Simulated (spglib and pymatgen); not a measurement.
## Cs: one structure

```cif
data_Cs4
_chemical_formula_sum 'Cs4'
_space_group_name_H-M_alt 'Pbcm'
_space_group_IT_number 57
_space_group_name_Hall '-P 2c 2b'
_cell_length_a 5.51926
_cell_length_b 10.05168
_cell_length_c 8.98807
_cell_angle_alpha 90.000
_cell_angle_beta 90.000
_cell_angle_gamma 90.000
loop_
_space_group_symop_operation_xyz
  'x, y, z'
  '-x, -y, -z'
  '-x, -y, z+1/2'
  'x, y, -z+1/2'
  'x, -y+1/2, -z'
  '-x, y+1/2, z'
  '-x, y+1/2, -z+1/2'
  'x, -y+1/2, z+1/2'
loop_
_atom_site_label
_atom_site_type_symbol
_atom_site_symmetry_multiplicity
_atom_site_Wyckoff_symbol
_atom_site_fract_x
_atom_site_fract_y
_atom_site_fract_z
_atom_site_occupancy
Cs1 Cs 4 d 0.73930 0.10526 0.25000 1
```

**Question.** List the strongest reflections for Co Kα radiation (λ = 1.79026 Å).

**Answer.** Simulated powder pattern, Co Kα, λ = 1.79026 Å (kinematic, ideal powder, no thermal factors, no anomalous dispersion; the 30 strongest lines at most, above 1 %, up to 2θ = 90°):

| 2θ (°) | d (Å) | I/Imax (%) | hkl |
|---|---|---|---|
| 21.33 | 4.838 | 41 | (110) |
| 22.98 | 4.494 | 46 | (002) |
| 23.55 | 4.387 | 81 | (021) |
| 24.26 | 4.260 | 100 | (111) |
| 31.55 | 3.293 | 32 | (112) |
| 36.42 | 2.864 | 24 | (130)+(122) |
| 37.85 | 2.760 | 13 | (200) |
| 38.30 | 2.729 | 8.0 | (131) |
| 40.71 | 2.573 | 20 | (023) |
| 41.15 | 2.547 | 25 | (113) |
| 41.74 | 2.513 | 7.6 | (040) |
| 43.51 | 2.415 | 29 | (132) |
| 44.75 | 2.352 | 16 | (202) |
| 45.07 | 2.336 | 29 | (221) |
| 46.95 | 2.247 | 7.0 | (004) |
| 48.17 | 2.193 | 10 | (042) |
| 52.11 | 2.038 | 7.8 | (114) |
| 56.80 | 1.882 | 15 | (223) |
| 57.60 | 1.858 | 5.9 | (240) |
| 57.92 | 1.849 | 15 | (151) |
| 60.60 | 1.774 | 7.9 | (311) |
| 60.84 | 1.768 | 11 | (134) |
| 61.82 | 1.742 | 6.1 | (204) |
| 62.84 | 1.717 | 9.0 | (242) |
| 63.86 | 1.693 | 5.3 | (025) |
| 64.18 | 1.685 | 6.9 | (115) |
| 68.14 | 1.598 | 9.1 | (153) |
| 72.28 | 1.518 | 6.4 | (332) |
| 76.69 | 1.443 | 6.3 | (225) |
| 84.79 | 1.328 | 5.4 | (172) |

Coordinates from mp-1182809 of the Materials Project (computed, not measured). By spglib and pymatgen, symprec 0.01 Å.
